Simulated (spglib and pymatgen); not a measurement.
```cif
data_Cd3Zr
_chemical_formula_sum 'Zr1 Cd3'
_space_group_name_H-M_alt 'Pm-3m'
_space_group_IT_number 221
_space_group_name_Hall '-P 4 2 3'
_cell_length_a 4.39020
_cell_length_b 4.39020
_cell_length_c 4.39020
_cell_angle_alpha 90.000
_cell_angle_beta 90.000
_cell_angle_gamma 90.000
loop_
_atom_site_label
_atom_site_type_symbol
_atom_site_symmetry_multiplicity
_atom_site_Wyckoff_symbol
_atom_site_fract_x
_atom_site_fract_y
_atom_site_fract_z
_atom_site_occupancy
Zr1 Zr 1 a 0.00000 0.00000 0.00000 1
Cd1 Cd 3 c 0.00000 0.50000 0.50000 1
```

### Question
Do the factor-group analysis of the Γ-point phonons.

### Answer
Point group m-3m, 4 atoms in the primitive cell, 12 modes. Γ = 3T1u + T2u. Acoustic: T1u. IR active: 2T1u. Raman active: none. Silent: T2u. (Labels as in phonopy's character tables, standard setting.)

### Question
Which tensor components does the point group allow?

### Answer
```
Property                                                                                Value
------------------------  -------------------------------------------------------------------
Point group                                                                              m-3m
Centre of inversion                                                                       yes
Chiral (Sohncke) group                                                                     no
Spontaneous polarisation                                                            forbidden
Dielectric tensor                                       1 independent; non-zero ε11, ε22, ε33
Piezoelectric tensor                                                                 all zero
Elastic tensor            3 independent; non-zero C11, C12, C13, C22, C23, C33, C44, C55, C66
```

(Cartesian frame: a along x, b in the xy plane; Voigt indices.)

The structure is the DFT-relaxed one (GGA, GGA+U or r2SCAN) of Materials Project entry mp-11313. (spglib and pymatgen; tolerance 0.01 Å.)
